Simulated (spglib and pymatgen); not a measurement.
# Ba₄Cu₁₁(Te₄S)₂: one structure

Space group Pm (No. 6); a = 9.680 Å, b = 4.356 Å, c = 14.241 Å, α = 90.00°, β = 90.02°, γ = 90.00°

```json
[
 {"atom": "Ba", "site": "1b", "symmetry": "m", "x": "0.4776", "y": "0.5000", "z": "0.3357"},
 {"atom": "Ba", "site": "1b", "symmetry": "m", "x": "0.5245", "y": "0.5000", "z": "0.6602"},
 {"atom": "Ba", "site": "1b", "symmetry": "m", "x": "0.9766", "y": "0.5000", "z": "0.1573"},
 {"atom": "Ba", "site": "1b", "symmetry": "m", "x": "0.0248", "y": "0.5000", "z": "0.8425"},
 {"atom": "Cu", "site": "1b", "symmetry": "m", "x": "0.1182", "y": "0.5000", "z": "0.4080"},
 {"atom": "Cu", "site": "1b", "symmetry": "m", "x": "0.8812", "y": "0.5000", "z": "0.5916"},
 {"atom": "Cu", "site": "1b", "symmetry": "m", "x": "0.6099", "y": "0.5000", "z": "0.0935"},
 {"atom": "Cu", "site": "1b", "symmetry": "m", "x": "0.3817", "y": "0.5000", "z": "0.9075"},
 {"atom": "Cu", "site": "1a", "symmetry": "m", "x": "0.2491", "y": "0.0000", "z": "0.4862"},
 {"atom": "Cu", "site": "1a", "symmetry": "m", "x": "0.7513", "y": "0.0000", "z": "0.5134"},
 {"atom": "Cu", "site": "1a", "symmetry": "m", "x": "0.7515", "y": "0.0000", "z": "0.0127"},
 {"atom": "Cu", "site": "1a", "symmetry": "m", "x": "0.2546", "y": "0.0000", "z": "0.9958"},
 {"atom": "Cu", "site": "1a", "symmetry": "m", "x": "0.5231", "y": "0.0000", "z": "0.9174"},
 {"atom": "Cu", "site": "1a", "symmetry": "m", "x": "0.9754", "y": "0.0000", "z": "0.4102"},
 {"atom": "Cu", "site": "1a", "symmetry": "m", "x": "0.0251", "y": "0.0000", "z": "0.5893"},
 {"atom": "Te", "site": "1a", "symmetry": "m", "x": "0.1933", "y": "0.0000", "z": "0.3004"},
 {"atom": "Te", "site": "1a", "symmetry": "m", "x": "0.8078", "y": "0.0000", "z": "0.6992"},
 {"atom": "Te", "site": "1a", "symmetry": "m", "x": "0.6864", "y": "0.0000", "z": "0.1918"},
 {"atom": "Te", "site": "1a", "symmetry": "m", "x": "0.3092", "y": "0.0000", "z": "0.8029"},
 {"atom": "Te", "site": "1b", "symmetry": "m", "x": "0.3319", "y": "0.5000", "z": "0.0888"},
 {"atom": "Te", "site": "1b", "symmetry": "m", "x": "0.6759", "y": "0.5000", "z": "0.9081"},
 {"atom": "Te", "site": "1b", "symmetry": "m", "x": "0.8225", "y": "0.5000", "z": "0.4066"},
 {"atom": "Te", "site": "1b", "symmetry": "m", "x": "0.1774", "y": "0.5000", "z": "0.5937"},
 {"atom": "S", "site": "1a", "symmetry": "m", "x": "0.5001", "y": "0.0000", "z": "0.4995"},
 {"atom": "S", "site": "1a", "symmetry": "m", "x": "0.9983", "y": "0.0000", "z": "0.9976"}
]
```

Primitive lattice vectors (Å):
```
 9.6799   0.0000   0.0000
 0.0000   4.3564   0.0000
-0.0050   0.0000  14.2410
```

**Question.** Compute the reciprocal basis b1, b2, b3 (a_i·b_j = 2π δ_ij).

**Answer.** rows in 1/Å:
```
0.6491  0.0000  0.0002
0.0000  1.4423  0.0000
0.0000  0.0000  0.4412
```

Zone volume 0.4130 Å⁻³.

**Question.** How many irreducible k-points remain of a Γ-centred 4×8×4 mesh, with time reversal?

**Answer.** 50 of 128.

The structure is the DFT-relaxed one (GGA, GGA+U or r2SCAN) of Materials Project entry mp-1228217. Analysis: spglib and pymatgen, 0.01 Å.
